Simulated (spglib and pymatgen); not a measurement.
ErIn5Co: a form to analyse

A powder of ErIn5Co is tetragonal.

Simulated powder pattern, Fe Kα, λ = 1.93735 Å (kinematic, ideal powder, no thermal factors, no anomalous dispersion; the 18 strongest lines at most, above 1 %, up to 2θ = 90°):

| 2θ (°) | I/Imax (%) |
|---|---|
| 15.02 | 2.5 |
| 24.67 | 6.6 |
| 35.18 | 3.3 |
| 38.44 | 51 |
| 39.46 | 4.2 |
| 46.16 | 21 |
| 47.09 | 100 |
| 50.60 | 55 |
| 57.08 | 1.5 |
| 59.33 | 3.3 |
| 63.02 | 3.9 |
| 65.99 | 2.0 |
| 70.88 | 25 |
| 74.27 | 4.0 |
| 74.36 | 18 |
| 84.92 | 7.2 |
| 86.97 | 11 |

Q: Index the lines and give the lattice centring and cell parameters.

A: Centring P, a = 4.534 Å, b = 4.534 Å, c = 7.414 Å, α = 90.00°, β = 90.00°, γ = 90.00°. Lines: 15.02° (001), 24.67° (100), 35.18° (110), 38.44° (111), 39.46° (102), 46.16° (003), 47.09° (112), 50.60° (200), 57.08° (210), 59.33° (113), 63.02° (004), 65.99° (212), 70.88° (203), 74.27° (114), 74.36° (220), 84.92° (204), 86.97° (311). The structure behind the pattern has space group P4/mmm (No. 123); the lines alone need not fix it.

Structure: Materials Project mp-12872, relaxed with DFT. Analysis: spglib and pymatgen, 0.01 Å.
